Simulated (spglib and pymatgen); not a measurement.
# ZnBiF$_{6}$: one structure

```cif
data_Bi3F18Zn3
_chemical_formula_sum 'Zn3 Bi3 F18'
_space_group_name_H-M_alt 'R-3 :H'
_space_group_IT_number 148
_space_group_name_Hall '-R 3'
_cell_length_a 5.53853
_cell_length_b 5.53853
_cell_length_c 14.33712
_cell_angle_alpha 90.000
_cell_angle_beta 90.000
_cell_angle_gamma 120.000
loop_
_atom_site_label
_atom_site_type_symbol
_atom_site_symmetry_multiplicity
_atom_site_Wyckoff_symbol
_atom_site_fract_x
_atom_site_fract_y
_atom_site_fract_z
_atom_site_occupancy
Zn1 Zn 3 b 0.00000 0.00000 0.50000 1
Bi1 Bi 3 a 0.00000 0.00000 0.00000 1
F1 F 18 f 0.01423 0.40914 0.24646 1
```

Q: Compute the powder pattern for neutron radiation (λ = 1.5401 Å).

A: Simulated powder pattern, neutron, λ = 1.5401 Å (kinematic, ideal powder, no thermal factors, coherent scattering alone; the 30 strongest lines at most, above 1 %, up to 2θ = 90°):

```json
[
 {"2θ (°)": "22.28", "d (Å)": "3.986", "I/Imax (%)": "100", "hkl": "(0 1 -1 2)"},
 {"2θ (°)": "31.11", "d (Å)": "2.871", "I/Imax (%)": "6.0", "hkl": "(1 0 -1 4)"},
 {"2θ (°)": "37.49", "d (Å)": "2.396", "I/Imax (%)": "92", "hkl": "(1 1 -2 3)+(2 -1 -1 3)"},
 {"2θ (°)": "37.60", "d (Å)": "2.390", "I/Imax (%)": "10", "hkl": "(0006)"},
 {"2θ (°)": "45.45", "d (Å)": "1.993", "I/Imax (%)": "62", "hkl": "(0 2 -2 4)"},
 {"2θ (°)": "50.38", "d (Å)": "1.809", "I/Imax (%)": "80", "hkl": "(2 -1 -1 6)+(1 1 -2 6)"},
 {"2θ (°)": "50.70", "d (Å)": "1.799", "I/Imax (%)": "24", "hkl": "(2 1 -3 1)+(3 -1 -2 1)"},
 {"2θ (°)": "51.97", "d (Å)": "1.758", "I/Imax (%)": "25", "hkl": "(3 -2 -1 2)+(1 2 -3 2)"},
 {"2θ (°)": "54.61", "d (Å)": "1.679", "I/Imax (%)": "2.0", "hkl": "(0 1 -1 8)"},
 {"2θ (°)": "56.85", "d (Å)": "1.618", "I/Imax (%)": "13", "hkl": "(3 -1 -2 4)+(2 1 -3 4)"},
 {"2θ (°)": "57.58", "d (Å)": "1.599", "I/Imax (%)": "38", "hkl": "(3 0 -3 0)"},
 {"2θ (°)": "60.34", "d (Å)": "1.532", "I/Imax (%)": "17", "hkl": "(3 -2 -1 5)+(1 2 -3 5)"},
 {"2θ (°)": "64.88", "d (Å)": "1.436", "I/Imax (%)": "35", "hkl": "(2 0 -2 8)"},
 {"2θ (°)": "67.58", "d (Å)": "1.385", "I/Imax (%)": "5.0", "hkl": "(2 2 -4 0)"},
 {"2θ (°)": "67.79", "d (Å)": "1.381", "I/Imax (%)": "33", "hkl": "(1 1 -2 9)+(2 -1 -1 9)"},
 {"2θ (°)": "68.19", "d (Å)": "1.374", "I/Imax (%)": "13", "hkl": "(1 0 -1 10)"},
 {"2θ (°)": "69.12", "d (Å)": "1.358", "I/Imax (%)": "12", "hkl": "(3 -1 -2 7)+(2 1 -3 7)"},
 {"2θ (°)": "70.76", "d (Å)": "1.330", "I/Imax (%)": "11", "hkl": "(4 -2 -2 3)+(2 2 -4 3)"},
 {"2θ (°)": "71.09", "d (Å)": "1.325", "I/Imax (%)": "33", "hkl": "(1 3 -4 1)+(4 -3 -1 1)"},
 {"2θ (°)": "72.13", "d (Å)": "1.308", "I/Imax (%)": "47", "hkl": "(4 -1 -3 2)+(3 1 -4 2)"},
 {"2θ (°)": "74.34", "d (Å)": "1.275", "I/Imax (%)": "8.6", "hkl": "(1 2 -3 8)+(3 -2 -1 8)"},
 {"2θ (°)": "79.30", "d (Å)": "1.207", "I/Imax (%)": "29", "hkl": "(4 -1 -3 5)+(3 1 -4 5)"},
 {"2θ (°)": "80.00", "d (Å)": "1.198", "I/Imax (%)": "13", "hkl": "(2 2 -4 6)+(4 -2 -2 6)"},
 {"2θ (°)": "80.26", "d (Å)": "1.195", "I/Imax (%)": "18", "hkl": "(0 0 0 12)"},
 {"2θ (°)": "81.25", "d (Å)": "1.183", "I/Imax (%)": "11", "hkl": "(0 4 -4 2)"},
 {"2θ (°)": "86.06", "d (Å)": "1.128", "I/Imax (%)": "2.0", "hkl": "(0 3 -3 9)+(3 0 -3 9)"},
 {"2θ (°)": "86.43", "d (Å)": "1.125", "I/Imax (%)": "16", "hkl": "(2 1 -3 10)+(3 -1 -2 10)"},
 {"2θ (°)": "87.30", "d (Å)": "1.116", "I/Imax (%)": "29", "hkl": "(1 3 -4 7)+(4 -3 -1 7)"},
 {"2θ (°)": "88.22", "d (Å)": "1.106", "I/Imax (%)": "1.9", "hkl": "(0 4 -4 5)"},
 {"2θ (°)": "89.17", "d (Å)": "1.097", "I/Imax (%)": "1.8", "hkl": "(1 1 -2 12)+(2 -1 -1 12)"}
]
```

The structure is the DFT-relaxed one (GGA, GGA+U or r2SCAN) of Materials Project entry mp-1446593. Worked out with spglib and pymatgen to 0.01 Å.
